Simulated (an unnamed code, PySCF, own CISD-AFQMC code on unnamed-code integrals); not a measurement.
Series Al-XY, Y = fluoro, computed as singlets and as triplets. All species are isolated molecules in the gas phase. One relaxed conformer stands for each flexible species; it need not be the lowest. Strings in code marks are SMILES.

Quantity: adiabatic spin-state energy, in eV. HF references are unrestricted for open shells and restricted for singlets. AFQMC values (own CISD-AFQMC code on the unnamed code integrals) carry a statistical error of up to ±0.015 eV (one standard error) and the bias of the phaseless constraint. Levels without diffuse functions put anions too high.

Level 1: frozen-core phaseless AFQMC with a CISD trial state/aug-cc-pVDZ // PBE0-D3(BJ)/def2-TZVPD (own CISD-AFQMC code on the unnamed code integrals)
Level 2: PBE-D3(BJ)/def2-TZVPD // PBE0-D3(BJ)/def2-TZVPD (PySCF)
Level 3: r2SCAN/aug-cc-pVTZ // PBE0-D3(BJ)/def2-TZVPD (unnamed code)
Level 4: PBE/6-31G* // PBE0-D3(BJ)/def2-TZVPD (PySCF)

```json
[
 {"species": "`[OH][Al-][F]`: multiplicity 3 minus multiplicity 1", "level 1": "1.88", "level 2": "1.95", "level 3": "1.50", "level 4": "2.05"},
 {"species": "`[F][Al-][SH]`: multiplicity 3 minus multiplicity 1", "level 1": "1.80", "level 2": "1.68", "level 3": "1.41", "level 4": "1.78"},
 {"species": "`[F][Al-][Cl]`: multiplicity 3 minus multiplicity 1", "level 1": "2.00", "level 2": "1.96", "level 3": "1.60", "level 4": "2.09"},
 {"species": "`[F][AlH-]`: multiplicity 3 minus multiplicity 1", "level 1": "1.06", "level 2": "1.10", "level 3": "0.74", "level 4": "1.10"}
]
```
